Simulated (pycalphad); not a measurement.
Computed with pycalphad from the COST 507 light-alloy database (1999), at 1 atm. The database dates from 1999; later assessments differ in places, in temperatures and in the compounds included.

Molar enthalpy of Al-2.4Zn-8.6Sn (at.%) in equilibrium (SER reference):

| T (K) | H (kJ/mol) | phases |
|---|---|---|
| 1100 | 35.53 | liquid |
| 1060 | 34.27 | liquid |
| 1020 | 33.01 | liquid |
| 980 | 31.75 | liquid |
| 940 | 30.50 | liquid |
| 920 | 29.87 | liquid |
| 900 | 29.25 | liquid |
| 860 | 21.84 | fcc + liquid |
| 820 | 17.01 | fcc + liquid |
| 780 | 15.12 | fcc + liquid |
| 740 | 13.60 | fcc + liquid |
| 700 | 12.23 | fcc + liquid |
| 660 | 10.94 | fcc + liquid |
| 620 | 9.71 | fcc + liquid |
| 580 | 8.52 | fcc + liquid |
| 540 | 7.37 | fcc + liquid |
| 500 | 6.24 | fcc + liquid |
| 480 | 5.05 | fcc + bct (Sn) |
| 460 | 4.50 | fcc + bct (Sn) |
| 420 | 3.43 | fcc + bct (Sn) |
| 380 | 2.31 | fcc + bct (Sn) + hcp (Zn) |

Cooling from 900 K to 480 K, across the freezing range, releases 24.2 kJ/mol, or 676 J/g. The slope is 31 J/(mol K) in the liquid and 27 J/(mol K) just below the solidus, where it includes any heat of precipitation. Liquidus 885 K, solidus 485 K. Changes were sought between steps of 20 K, so a narrower field can be missed.
